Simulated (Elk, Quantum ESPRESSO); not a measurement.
An Elk input for a self-consistent single point of Y3Mg (P1, 4 atoms in the cell) (DFT, PBEsol, all-electron FP-LAPW, Elk's shipped species files, LAPW+lo basis):

```
tasks
  0

xctype
  22

rgkmax
  8.0

gmaxvr
  14.0

nxoapwlo
  1

swidth
  0.00367493

maxscl
  100

avec
    6.5492256021    0.0000004998    0.0000000000
   -3.2746132338    5.6717954967    0.0000000000
    0.0000000000    0.0000000000   21.2440251930

atoms
  2
  'Y.in'
  3
  0.0012760000  0.0004420000  0.4982940000    0.0 0.0 0.0
  0.3359850000  0.6629580000  0.2477100000    0.0 0.0 0.0
  0.3329860000  0.6746940000  0.7518110000    0.0 0.0 0.0
  'Mg.in'
  1
  -0.0035810000  -0.0047600000  0.0021840000    0.0 0.0 0.0

ngridk
  6 6 2
```

**Question.** Translate this input to Quantum ESPRESSO.

**Answer.** This is the input that was run; spellings and numerical settings could be chosen otherwise.

```fortran
&control
  calculation = 'scf'
  prefix = 'Y3Mg'
  outdir = './tmp/'
  pseudo_dir = './'
  tprnfor = .true.
  tstress = .true.
/
&system
  ibrav = 0
  nat = 4
  ntyp = 2
  ecutwfc = 40
  ecutrho = 320
  occupations = 'smearing'
  smearing = 'fd'
  degauss = 0.0073499
/
&electrons
  conv_thr = 1e-10
  mixing_beta = 0.3
/
ATOMIC_SPECIES
Y     88.9058  y_pbesol_v1.4.uspp.F.UPF
Mg    24.3050  mg_pbesol_v1.4.uspp.F.UPF
ATOMIC_POSITIONS alat
Y     0.0010549999    0.0003827832    1.6163392044
Y     0.0045059044    0.5741384490    0.8035083391
Y    -0.0043610973    0.5843021228    2.4386839770
Mg   -0.0012009993   -0.0041222808    0.0070843414
K_POINTS automatic
6 6 2  0 0 0
CELL_PARAMETERS angstrom
   3.4657010000     0.0000000000     0.0000000000
  -1.7328510000     3.0013850000     0.0000000000
   0.0000000000     0.0000000000    11.2418540000
```

Basis, cutoffs, solver keys and any potentials are the target program's own. This input uses DFT, PBEsol, plane waves, GBRV 1.5 ultrasoft (PBESOL) pseudopotentials.

The starting cell comes from a database of computed structures (which also holds hypothetical and non-ambient phases and stackings), without a prior relaxation at this level. Its atoms were displaced at random from the sites of space group no. 187. For this run, on top of that: lattice scaled by 0.98.
